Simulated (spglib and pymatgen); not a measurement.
Space group P6₃/mmc (No. 194); a = b = 4.8072 Å, c = 7.8604 Å, α = β = 90.00°, γ = 120.00°

```
atom  site  symmetry       x       y       z
----  ----  --------  ------  ------  ------
Mg      4f       3m.  0.3333  0.6667  0.0616
Co      2a      -3m.  0.0000  0.0000  0.0000
Co      6h       mm2  0.3394  0.1697  0.2500
```

List the spots of the zero-order Laue zone for the beam along [211].

one of each Friedel pair, out to 0.83 1/Å (kinematic intensities, thin crystal, no double diffraction; above 0.5 % of the strongest):

```tsv
hkl	g (1/Å)	d (Å)	I (%)
1 -1 -1	0.272	3.679	6.9
0 1 -1	0.272	3.679	6.9
1 -2 0	0.416	2.404	19
2 -2 -2	0.544	1.839	44
0 2 -2	0.544	1.839	44
2 -3 -1	0.648	1.543	1.5
1 -3 1	0.648	1.543	1.5
2 0 -4	0.700	1.429	1.5
3 -2 -4	0.814	1.228	11
1 2 -4	0.814	1.228	11
2 -4 0	0.832	1.202	100
```

The structure is the DFT-relaxed one (GGA, GGA+U or r2SCAN) of Materials Project entry mp-864931. Worked out with spglib and pymatgen to 0.01 Å.
